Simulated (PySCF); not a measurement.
Gas-phase reaction: 4 SiH₃ = 3 SiH₄ + Si

Computed with PySCF (xtb for GFN2) and rigid-rotor harmonic-oscillator thermochemistry at 1 bar. 'Table' is the NASA 1993 thermochemical table (part measured, part estimated). After a fit of one offset per element over all species, the range-separated, M06-2X, PBE0/def2-QZVP and CCSD(T)/def2-TZVPP enthalpies, where run, lie to one side of the table for SiH₃ (-20 kJ/mol): a fault of the table's entry, another state or a shared error of the levels is possible; this was not checked at source. † marks an energy on the PBE0/def2-TZVP geometry and frequencies; other levels use their own. MP2 and CCSD(T) freeze the core. 6-31G* has spherical d functions here. Open shells (unrestricted): SiH₃ (multiplicity 2), Si (multiplicity 3); the rest are closed-shell singlets. GFN2 has no spin-polarisation term. Spin-orbit splitting is ignored; it lowers the true energy and changes the entropy of Si. B3LYP is the form with VWN-RPA correlation. For this reaction the table lies outside the span of B3LYP, CCSD(T), M06-2X, MP2, PBE0, r2SCAN, ωB97M-V, ωB97X-V in their largest bases here; which side is off was not settled. MP2 isn't extrapolated to the basis-set limit. CCSD(T) isn't extrapolated to the basis-set limit. The table's entry may be an old estimate for SiH₃ (not checked at source).

```json
[
 {"level": "table", "ΔH°(298 K), kJ": "-284.5"},
 {"level": "B3LYP/6-31G*", "ΔH°(298 K), kJ": "-226.3"},
 {"level": "BLYP/def2-TZVP†", "ΔH°(298 K), kJ": "?"},
 {"level": "CCSD(T)/def2-SVP†", "ΔH°(298 K), kJ": "-241.3"},
 {"level": "CCSD(T)/def2-TZVPP†", "ΔH°(298 K), kJ": "-242.2"},
 {"level": "GFN2-xTB", "ΔH°(298 K), kJ": "?"},
 {"level": "HF/6-31G*", "ΔH°(298 K), kJ": "-197.2"},
 {"level": "M06-2X/def2-TZVP†", "ΔH°(298 K), kJ": "-206.8"},
 {"level": "MP2/def2-SVP†", "ΔH°(298 K), kJ": "-229.4"},
 {"level": "PBE0/def2-QZVP†", "ΔH°(298 K), kJ": "?"},
 {"level": "PBE0/def2-SVP†", "ΔH°(298 K), kJ": "-199.6"},
 {"level": "LDA/def2-TZVP†", "ΔH°(298 K), kJ": "?"}
]
```

Task: Fill in the missing entries.

Result: 
- BLYP/def2-TZVP†, ΔH°(298 K), kJ: -214.8
- GFN2-xTB, ΔH°(298 K), kJ: -250.8
- PBE0/def2-QZVP†, ΔH°(298 K), kJ: -197.8
- LDA/def2-TZVP†, ΔH°(298 K), kJ: -210.6
